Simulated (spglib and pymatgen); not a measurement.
# Sm5P12Ru19: one structure

A powder of Sm5P12Ru19 is hexagonal.

Simulated powder pattern, Cu Kα, λ = 1.54184 Å (kinematic, ideal powder, no thermal factors, no anomalous dispersion; the 18 strongest lines at most, above 1 %, up to 2θ = 90°):

| 2θ (°) | I/Imax (%) |
|---|---|
| 28.36 | 16 |
| 31.12 | 6.5 |
| 36.28 | 100 |
| 37.24 | 25 |
| 37.81 | 12 |
| 41.41 | 6.4 |
| 45.21 | 23 |
| 46.37 | 8.7 |
| 47.46 | 7.3 |
| 50.20 | 14 |
| 54.23 | 5.4 |
| 56.21 | 5.2 |
| 60.36 | 5.9 |
| 66.77 | 5.6 |
| 69.13 | 7.6 |
| 69.85 | 10 |
| 75.15 | 6.6 |
| 77.58 | 10 |

**Question.** What lattice and cell parameters give these lines?

**Answer.** Centring P, a = b = 12.5901 Å, c = 4.0109 Å, α = β = 90.00°, γ = 120.00°. Lines: 28.36° (2 2 -4 0), 31.12° (2 1 -3 1), 36.28° (2 2 -4 1), 37.24° (3 1 -4 1), 37.81° (4 1 -5 0), 41.41° (5 0 -5 0), 45.21° (0002), 46.37° (5 1 -6 0), 47.46° (5 0 -5 1), 50.20° (6 0 -6 0), 54.23° (2 2 -4 2), 56.21° (4 3 -7 1), 60.36° (4 1 -5 2), 66.77° (5 1 -6 2), 69.13° (7 1 -8 1), 69.85° (6 0 -6 2), 75.15° (7 2 -9 1), 77.58° (2 2 -4 3). The structure behind the pattern has space group P-62m (No. 189); the lines alone need not fix it.

Structure: Materials Project mp-1204042, relaxed with DFT. (spglib and pymatgen; tolerance 0.01 Å.)
